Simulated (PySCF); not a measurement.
Gas-phase reaction: TiO₂ + 2 H₂O₂ → Ti(OH)₄ + O₂

Method: PySCF energies plus ideal-gas RRHO corrections (1 bar). S°(298 K) at PBE0/def2-TZVP differs from the NASA 1993 table for H₂O₂ (-8 J/mol/K); whether the harmonic model or the table's entry is off was not settled. † marks an energy on the PBE0/def2-TZVP geometry and frequencies. MP2 freezes the core. Open shells (unrestricted): O₂ (multiplicity 3); the rest are closed-shell singlets. No R ln 2 is added for the mirror-image form of H₂O₂. Ti(OH)₄: computed as isolated molecules; such fragments, hydroxides, amides, oligomers or adducts are transient or little studied in the gas. MP2 isn't extrapolated to the basis-set limit; its ΔH°(298 K) is -680.4 kJ in def2-SVP and -644.5 kJ in def2-TZVPP. The harmonic model lacks anharmonicity and excited electronic states, which grow with temperature; levels with a mode under 35 cm⁻¹ are left out. Internal rotation in H₂O₂ is treated as a harmonic vibration of one conformer, which makes the entropy rough.

ΔH° and ΔS° at 298 K: BLYP/def2-TZVP† -688 kJ, -140 J/K; MP2/def2-SVP† -680 kJ, -140 J/K; MP2/def2-TZVPP† -644 kJ, -140 J/K.

Problem. With the heat capacities included, give log10 K (1 bar) at 600, 1000, 1200, 1600, 2500 K from BLYP/def2-TZVP†, MP2/def2-SVP†, MP2/def2-TZVPP†.

Solution. 
```
T (K)  BLYP/def2-TZVP†  MP2/def2-SVP†  MP2/def2-TZVPP†
-----  ---------------  -------------  ---------------
600               53.0           52.3             49.2
1000              29.6           29.2             27.4
1200              23.9           23.5             22.0
1600              16.7           16.5             15.3
2500               9.2            9.1              8.3
```
